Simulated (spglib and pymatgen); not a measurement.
**Zr4CoNi: a form to analyse**

Space group I422 (No. 97); a = b = 6.3766 Å, c = 5.3743 Å, α = β = γ = 90.00°

```csv
atom,site,symmetry,x,y,z
Zr,8j,..2,0.3325,0.1675,0.2500
Co,2a,422,0.0000,0.0000,0.0000
Ni,2b,422,0.0000,0.0000,0.5000
```

### Question
List the spots of the zero-order Laue zone for the beam along [111].

### Answer
one of each Friedel pair, out to 0.85 1/Å (kinematic intensities, thin crystal, no double diffraction; above 0.5 % of the strongest):

```csv
hkl,g (1/Å),d (Å),I (%)
1 -1 0,0.222,4.509,1.9
2 -1 -1,0.397,2.519,100
1 -2 1,0.397,2.519,100
1 1 -2,0.433,2.308,53
2 -2 0,0.444,2.254,53
2 0 -2,0.487,2.055,89
0 2 -2,0.487,2.055,89
3 -1 -2,0.620,1.613,1.3
1 -3 2,0.620,1.613,1.3
2 1 -3,0.659,1.517,35
1 2 -3,0.659,1.517,35
3 -3 0,0.665,1.503,25
4 -2 -2,0.794,1.260,0.7
2 -4 2,0.794,1.260,0.7
4 -1 -3,0.854,1.171,20
1 -4 3,0.854,1.171,20
```

Structure: Materials Project mp-1215379, relaxed with DFT. (spglib and pymatgen; tolerance 0.01 Å.)
